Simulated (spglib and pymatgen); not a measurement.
Space group I4/mcm (No. 140); a = 5.340 Å, b = 5.340 Å, c = 7.917 Å, α = 90.00°, β = 90.00°, γ = 90.00°

| atom | site | symmetry | x | y | z |
|---|---|---|---|---|---|
| Cr | 8h | m.2m | 0.3161 | 0.1839 | 0.0000 |
| Cr | 4a | 422 | 0.0000 | 0.0000 | 0.2500 |
| As | 4b | -42m | 0.0000 | 0.5000 | 0.2500 |
| N | 4c | 4/m.. | 0.0000 | 0.0000 | 0.0000 |

In the conventional cell, repeated periodically, the Cr atom at (0.0000, 0.0000, 0.2500) of the first cell is removed; no atom relaxes.

Question: Which space group has the crystal after this change?

Answer: Tetragonal, point group 422 (order 8, from 16), Pearson symbol tP19. (No energy is implied.) Sites in one of the equivalent settings:

Space group P422 (No. 89); a = 5.3396 Å, b = 5.3396 Å, c = 7.9168 Å, α = 90.00°, β = 90.00°, γ = 90.00°

| atom | site | symmetry | x | y | z |
|---|---|---|---|---|---|
| Cr | 8p | 1 | 0.1839 | 0.3161 | 0.2500 |
| Cr | 1c | 422 | 0.5000 | 0.5000 | 0.0000 |
| As | 2e | 222. | 0.0000 | 0.5000 | 0.0000 |
| N | 2h | 4.. | 0.5000 | 0.5000 | 0.2500 |
| N | 2g | 4.. | 0.0000 | 0.0000 | 0.2500 |
| Cr | 1b | 422 | 0.0000 | 0.0000 | 0.5000 |
| Cr | 1d | 422 | 0.5000 | 0.5000 | 0.5000 |
| As | 2f | 222. | 0.0000 | 0.5000 | 0.5000 |

Structure: Materials Project mp-22209, relaxed with DFT. Analysis: spglib and pymatgen, 0.01 Å.
